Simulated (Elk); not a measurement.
# MnI: energy against a fixed spin moment

Aim: the energy of MnI as a function of its total spin moment.

Method: LDA (Perdew-Wang); all-electron APW+lo, Dirac cores, scalar-relativistic bands, in Elk 11.2.3 (patched build).

**1. The starting structure**

The structure is cubic, space group F-43m (No. 216). The conventional cell has a = 6.169 Å, b = 6.169 Å, c = 6.169 Å, α = 90.00°, β = 90.00°, γ = 90.00°. Nearest to Mn lie 4 I at 2.67 Å. I has 4 Mn at 2.67 Å nearest. invented: CuI (F-43m) with Mn for Cu. Farther neighbours and most contacts between anions are not listed.

Coordinates:

```cif
data_structure
_symmetry_space_group_name_H-M 'F-43m'
_symmetry_Int_Tables_number 216
_cell_length_a 6.1693
_cell_length_b 6.1693
_cell_length_c 6.1693
_cell_angle_alpha 90.000
_cell_angle_beta 90.000
_cell_angle_gamma 90.000
_cell_volume 234.81
loop_
_atom_site_label
_atom_site_type_symbol
_atom_site_symmetry_multiplicity
_atom_site_Wyckoff_symbol
_atom_site_fract_x
_atom_site_fract_y
_atom_site_fract_z
_atom_site_occupancy
Mn1 Mn 4 d 0.25000 0.25000 0.75000 1
I1 I 4 a 0.00000 0.00000 0.00000 1
```

The cell is a made-up one and need not be a known phase.

**2. Unconstrained state**

The free run shows where the moment settles by itself and gives the state from which the held runs start.

Moments are seeded by fields in the spheres (the last three columns under atoms), set against the wanted direction and reduced each loop.

File elk.in:

```
tasks
  0

xctype
  3

rgkmax
  7.0

nempty
  14

swidth
  0.003

reducebf
  0.6

epsengy
  1e-05

maxscl
  120

lmaxi
  3

spinpol
  .true.

sppath
  './'

avec
  0.00000000000 5.82917014649 5.82917014649
  5.82917014649 0.00000000000 5.82917014649
  5.82917014649 5.82917014649 0.00000000000

atoms
  2
  'Mn.in'
  1
  0.2500000000 0.2500000000 0.2500000000   0.000000 0.000000 -0.675000
  'I.in'
  1
  0.0000000000 0.0000000000 0.0000000000   0.000000 0.000000 0.000000

ngridk
  6 6 6
```

The run is started by

```bash
$ OMP_NUM_THREADS=2 elk
```

Numbers of over 12 decimals in the logs are rounded to 6 here.

Log:

```text
Warning(gndstate): core states of species 2 leak from the muffin-tin :   0.1997450635E-03

--- INFO.OUT ---
┌─────────────────────────┐
│ Elk code version 11.2.3 │
└─────────────────────────┘

All units are atomic (Hartree, Bohr, etc.)

┌─────────────────────────────────────────────────┐
│ Ground-state run starting from atomic densities │
└─────────────────────────────────────────────────┘

Lattice vectors :
   0.000000000       5.829170146       5.829170146
   5.829170146       0.000000000       5.829170146
   5.829170146       5.829170146       0.000000000

Reciprocal lattice vectors :
 -0.5389433787      0.5389433787      0.5389433787
  0.5389433787     -0.5389433787      0.5389433787
  0.5389433787      0.5389433787     -0.5389433787

Unit cell volume      :    396.1413632
Brillouin zone volume :   0.6261659005

Muffin-tin inner radius fraction :   0.1000000000E-01

Nuclei treated as point charges

Species : 1 (Mn)
 parameters loaded from : Mn.in
 name : manganese
 nuclear charge    :   -25.00000000
 electronic charge :    25.00000000
 atomic mass :    100145.9370
 muffin-tin radius :    2.399140526
 number of radial points in muffin-tin :    497
 inner part over the whole radius :   0.9799385806E-02
 number on inner part of muffin-tin    :    350
 approximate nuclear radius :   0.7074591925E-04
 number of mesh points to nuclear radius :    165
 atomic positions (lattice), magnetic fields (Cartesian) :
  1 :   0.00000000  0.00000000  0.00000000    0.00000000  0.00000000 -0.67500000

Species : 2 (I)
 parameters loaded from : I.in
 name : iodine
 nuclear charge    :   -53.00000000
 electronic charge :    53.00000000
 atomic mass :    231332.6972
 muffin-tin radius :    2.599068904
 number of radial points in muffin-tin :    597
 inner part over the whole radius :   0.9965931428E-02
 number on inner part of muffin-tin    :    426
 approximate nuclear radius :   0.9002358621E-04
 number of mesh points to nuclear radius :    216
 atomic positions (lattice), magnetic fields (Cartesian) :
  1 :   0.75000000  0.75000000  0.75000000    0.00000000  0.00000000  0.00000000

Total number of atoms per unit cell :    2
Total muffin-tin volume :    131.3867569
 ratio of muffin-tin to unit cell volume :   0.3316663422

Spin treatment :
 spin-polarised
 global magnetic field (Cartesian) :    0.000000000       0.000000000       0.000000000
 collinear magnetisation in z-direction

Number of Bravais lattice symmetries :   48
Number of crystal symmetries         :   24
Crystal has no inversion symmetry
Complex Hermitian eigensolver will be used

k-point grid :      6     6     6
k-point offset :    0.000000000       0.000000000       0.000000000
k-point set is reduced with full crystal symmetry group
Total number of k-points :       22

Muffin-tin radius times maximum |G+k| :    7.000000000
 using average radius
Maximum |G+k| for APW functions       :    2.801003079
Maximum (1/2)|G+k|²                   :    3.922809123
Maximum |G| for potential and density :    12.00000000
Constant for pseudocharge density :    8
 order of it for each species :   15  15
 order of it for pair densities of each species (exact exchange by exxq0 0: 15) :    9  11
Radial integration step length :    1

G-vector grid sizes :     32    32    32
Number of G-vectors :    11575

Maximum angular momentum used for
 APW functions            :    8
 outer part of muffin-tin :    6
 inner part of muffin-tin :    3

Total nuclear charge    :   -78.00000000
Total core charge       :    46.00000000
Total valence charge    :    32.00000000
Total excess charge     :    0.000000000
Total electronic charge :    78.00000000

Effective Wigner radius, rₛ :    1.066323531

Number of empty states         :     28
Total number of valence states :     90
Total number of core states    :     46

Third-order local-orbitals added for an l without core states : T
Total number of local-orbitals :     38

Exchange-correlation functional :      3     0     0
 Perdew-Wang/Ceperley-Alder, Phys. Rev. B 45, 13244 (1992)
 gradient requirement :    0
 local density approximation (LDA)

Smearing type :    3
 Fermi-Dirac
Smearing width :   0.3000000000E-02
Effective electronic temperature (K) :    947.3250744

Mixing type :    3
 Broyden mixing, J. Phys. A: Math. Gen. 17, L317 (1984)

Kohn-Sham potential initialised from atomic data

┌──────────────────────────────┐
│ Self-consistent loop started │
└──────────────────────────────┘

┌─────────────────┐
│ Loop number : 1 │
└─────────────────┘

Energies :
 Fermi                       :     0.12406083430886E-01
 sum of occupied eigenvalues :     -5019.0517921291
 electron kinetic            :      8710.3012002102
 core electron kinetic       :      8396.6327051866
 Coulomb                     :     -16753.727467531
 Coulomb potential           :     -13415.469116457
 nuclear-nuclear             :     -766.38467524700
 electron-nuclear            :     -18573.762054594
 Hartree                     :      2586.4192623102
 Madelung                    :     -10045.992909302
 xc potential                :     -313.72957324418
 xc effective B-field        :    -0.177846
 external B-field            :      0.000000
 exchange                    :     -219.28135915626
 correlation                 :     -7.222965
 electron entropic           :    -0.41628719750274E-02
 total energy                :     -8269.9347541518
 (external B-field energy excluded from total)

Density of states at Fermi energy :    148.9789376
 (states/Hartree/unit cell)

Estimated indirect band gap :   0.5509837002E-03
 from k-point 21 to k-point 1
Estimated direct band gap   :   0.1715460841E-02
 at k-point 10

Charges :
 core                        :    46.00000000
 valence                     :    32.00000000
 interstitial                :    2.908290045
 muffin-tins (core leakage)
  species : 1 (Mn)
   atom 1                    :    24.41631454     ( -0.3595400889E-05)
  species : 2 (I)
   atom 1                    :    50.67539542     (  0.2077079961E-03)
 total in muffin-tins        :    75.09170996
 total calculated charge     :    77.99966902
 total charge                :    78.00000000
 error                       :   0.3309793905E-03

Moments :
 interstitial                :   0.2511257486
 muffin-tins
  species : 1 (Mn)
   atom 1                    :    3.232765194
  species : 2 (I)
   atom 1                    :   0.1376934853
 total in muffin-tins        :    3.370458679
 total moment                :    3.621584428

┌─────────────────┐
│ Loop number : 2 │
└─────────────────┘

Energies :
 Fermi                       :     0.16580288798061E-01
 sum of occupied eigenvalues :     -5018.9290845939
 electron kinetic            :      8710.1205107778
 core electron kinetic       :      8396.6430912858
 Coulomb                     :     -16753.557089471
 Coulomb potential           :     -13415.622657822
 nuclear-nuclear             :     -766.38467524700
 electron-nuclear            :     -18573.261749185
 Hartree                     :      2586.0893349606
 Madelung                    :     -10045.745760561
 xc potential                :     -313.27115578818
 xc effective B-field        :    -0.181645
 external B-field            :      0.000000
 exchange                    :     -219.25484789581
 correlation                 :     -7.221566
 electron entropic           :    -0.40701573153647E-02
 total energy                :     -8269.9170630307
 (external B-field energy excluded from total)

Density of states at Fermi energy :    145.0416561
 (states/Hartree/unit cell)

Estimated indirect band gap :   0.7158433131E-03
 from k-point 21 to k-point 1
Estimated direct band gap   :   0.1698454375E-02
 at k-point 10

Charges :
 core                        :    46.00000000
 valence                     :    32.00000000
 interstitial                :    2.922795310
 muffin-tins (core leakage)
  species : 1 (Mn)
   atom 1                    :    24.37735636     ( -0.3595400752E-05)
  species : 2 (I)
   atom 1                    :    50.69984833     (  0.2074742723E-03)
 total in muffin-tins        :    75.07720469
 total calculated charge     :    77.99966310
 total charge                :    78.00000000
 error                       :   0.3368986187E-03

Moments :
 interstitial                :   0.2540049664
 muffin-tins
  species : 1 (Mn)
   atom 1                    :    3.267422813
  species : 2 (I)
   atom 1                    :   0.1374935418
 total in muffin-tins        :    3.404916355
 total moment                :    3.658921322

RMS change in Kohn-Sham potential (target) :   0.4091254200     (  0.1000000000E-05)
Absolute change in total energy (target)   :   0.1769112103E-01 (  0.1000000000E-04)

[... loops 3 to 16 left out ...]

┌──────────────────┐
│ Loop number : 17 │
└──────────────────┘

Energies :
 Fermi                       :     0.192136
 sum of occupied eigenvalues :     -5010.8302576964
 electron kinetic            :      8707.6527622470
 core electron kinetic       :      8397.3758332271
 Coulomb                     :     -16751.397420783
 Coulomb potential           :     -13418.820247797
 nuclear-nuclear             :     -766.38467524700
 electron-nuclear            :     -18565.632288771
 Hartree                     :      2580.6195432349
 Madelung                    :     -10041.987296885
 xc potential                :     -299.43061334099
 xc effective B-field        :    -0.232156
 external B-field            :      0.000000
 exchange                    :     -218.83502939685
 correlation                 :     -7.198696
 electron entropic           :    -0.22914730209321E-02
 total energy                :     -8269.7806755492
 (external B-field energy excluded from total)

Density of states at Fermi energy :    79.77335143
 (states/Hartree/unit cell)

Estimated indirect band gap :   0.1412788338E-02
 from k-point 22 to k-point 17
Estimated direct band gap   :   0.9992340359E-02
 at k-point 9

Charges :
 core                        :    46.00000000
 valence                     :    32.00000000
 interstitial                :    3.242156060
 muffin-tins (core leakage)
  species : 1 (Mn)
   atom 1                    :    23.72601441     ( -0.3595400585E-05)
  species : 2 (I)
   atom 1                    :    51.03182953     (  0.1997450624E-03)
 total in muffin-tins        :    74.75784394
 total calculated charge     :    77.99955824
 total charge                :    78.00000000
 error                       :   0.4417587874E-03

Moments :
 interstitial                :   0.2502842167
 muffin-tins
  species : 1 (Mn)
   atom 1                    :    3.698165816
  species : 2 (I)
   atom 1                    :   0.6080938006E-01
 total in muffin-tins        :    3.758975196
 total moment                :    4.009259412

RMS change in Kohn-Sham potential (target) :   0.2460460927E-06 (  0.1000000000E-05)
Absolute change in total energy (target)   :   0.9923984180E-05 (  0.1000000000E-04)

Convergence targets achieved

┌──────────────────┐
│ Loop number : 18 │
└──────────────────┘

Energies :
 Fermi                       :     0.192136
 sum of occupied eigenvalues :     -5010.8302583369
 electron kinetic            :      8707.6527634326
 core electron kinetic       :      8397.3758332104
 Coulomb                     :     -16751.397424269
 Coulomb potential           :     -13418.820247792
 nuclear-nuclear             :     -766.38467524700
 electron-nuclear            :     -18565.632295798
 Hartree                     :      2580.6195467762
 Madelung                    :     -10041.987300373
 xc potential                :     -299.43061647960
 xc effective B-field        :    -0.232155
 external B-field            :      0.000000
 exchange                    :     -218.83502956967
 correlation                 :     -7.198696
 electron entropic           :    -0.22914721005160E-02
 total energy                :     -8269.7806780459
 (external B-field energy excluded from total)

Density of states at Fermi energy :    79.77332732
 (states/Hartree/unit cell)

Estimated indirect band gap :   0.1412810946E-02
 from k-point 22 to k-point 17
Estimated direct band gap   :   0.9992367000E-02
 at k-point 9

Charges :
 core                        :    46.00000000
 valence                     :    32.00000000
 interstitial                :    3.242155942
 muffin-tins (core leakage)
  species : 1 (Mn)
   atom 1                    :    23.72601474     ( -0.3595400852E-05)
  species : 2 (I)
   atom 1                    :    51.03182932     (  0.1997450635E-03)
 total in muffin-tins        :    74.75784406
 total calculated charge     :    77.99955824
 total charge                :    78.00000000
 error                       :   0.4417586165E-03

Moments :
 interstitial                :   0.2502841070
 muffin-tins
  species : 1 (Mn)
   atom 1                    :    3.698164455
  species : 2 (I)
   atom 1                    :   0.6081084103E-01
 total in muffin-tins        :    3.758975296
 total moment                :    4.009259403

┌──────────────────────────────┐
│ Self-consistent loop stopped │
└──────────────────────────────┘

Warning : core states of species 2 leak from the muffin-tin :   0.1997450635E-03

Wrote STATE.OUT
```

The job ended after 36 s (2 threads of Arm Neoverse V1, shared host; peak memory 0.11 GiB).

This step gave:

| Quantity | Value |
| --- | --- |
| density of states at the Fermi level | 2.932 states/eV/cell |
| moment between the spheres | 0.2503 μB |
| magnetization | 4.009 μB |
| final state | ferromagnetic |
| largest moment | 3.698 μB |

After 18 cycles the largest moment stands at 3.70 μB.

(Continued in part 2 of 2.)

[Logs and program files are shortened in this print: banners, set-up blocks, solver, clock and traceback lines can be left out without a mark of their own.]

[Logs are printed without paths, hosts, clocks, repeated set-up lines and the standing remarks that a program may print on its own settings, such as how far it seeks lower states.]

[Hosts, paths, dates, database ids (printed as entryN), source tags and the programs' standing remarks are cut or masked in the printed files.]

[Where a cell is said to come from a database of computed structures, the database is the Materials Project.]
